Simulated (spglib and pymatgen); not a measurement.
Simulated powder pattern, Co Kα, λ = 1.79026 Å (kinematic, ideal powder, no thermal factors, no anomalous dispersion; the 14 strongest lines at most, above 1 %, up to 2θ = 90°):

```csv
2θ (°),I/Imax (%)
13.38,20
26.94,20
29.58,42
33.54,100
46.47,36
49.83,34
54.53,12
57.55,16
59.02,6.7
61.41,17
70.49,10
73.09,6.4
77.82,13
82.89,15
```

Problem. Pick the candidate that matches the pattern.
A. RbIn5S8, C2/m (No. 12), a = 19.1240 Å, b = 3.8885 Å, c = 9.3219 Å, α = γ = 90.00°, β = 102.65°
B. Rb3InS3, C2/m (No. 12), a = 9.0088 Å, b = 13.6650 Å, c = 7.9328 Å, α = γ = 90.00°, β = 101.45°
C. RbAg3S2, C2/m (No. 12), a = 16.2222 Å, b = 4.3441 Å, c = 8.9751 Å, α = γ = 90.00°, β = 114.74°
D. RbPrS2, R-3m, hexagonal axes (No. 166), a = b = 4.2499 Å, c = 23.0577 Å, α = β = 90.00°, γ = 120.00°

Solution. D, RbPrS2, R-3m, hexagonal axes (No. 166), a = b = 4.2499 Å, c = 23.0577 Å, α = β = 90.00°, γ = 120.00°

Other candidates: RbAg3S2, DFT-relaxed, Materials Project mp-1205335; RbIn5S8, DFT-relaxed, Materials Project mp-20938; Rb3InS3, DFT-relaxed, Materials Project mp-22303.

Structure: Materials Project mp-9362, relaxed with DFT. Worked out with spglib and pymatgen to 0.01 Å.
